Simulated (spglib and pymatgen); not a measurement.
Simulated powder pattern, Fe Kα, λ = 1.93735 Å (kinematic, ideal powder, no thermal factors, no anomalous dispersion; the 14 strongest lines at most, above 1 %, up to 2θ = 90°):

```csv
2θ (°),I/Imax (%)
19.01,100
19.70,36
19.97,45
22.21,38
22.60,79
31.72,40
32.07,36
37.11,37
37.82,38
38.38,42
46.14,34
50.57,24
55.99,35
58.16,25
```

Question: Which structure gives this pattern?
A) Na3CrCl6, P-31c (No. 163), a = b = 6.7834 Å, c = 11.9739 Å, α = β = 90.00°, γ = 120.00°
B) Na3ErCl6, P2₁/c (No. 14), a = 6.7843 Å, b = 7.2194 Å, c = 12.0528 Å, α = γ = 90.00°, β = 123.42°
C) Na3ScCl6, P2₁/c (No. 14), a = 6.6492 Å, b = 7.1307 Å, c = 11.8347 Å, α = γ = 90.00°, β = 123.57°

Answer: B, Na3ErCl6, P2₁/c (No. 14), a = 6.7843 Å, b = 7.2194 Å, c = 12.0528 Å, α = γ = 90.00°, β = 123.42°

Other candidates: Na3ScCl6, DFT-relaxed, Materials Project mp-1189516; Na3CrCl6, DFT-relaxed, Materials Project mp-28360.

Coordinates from mp-28542 of the Materials Project (computed, not measured). (spglib and pymatgen; tolerance 0.01 Å.)
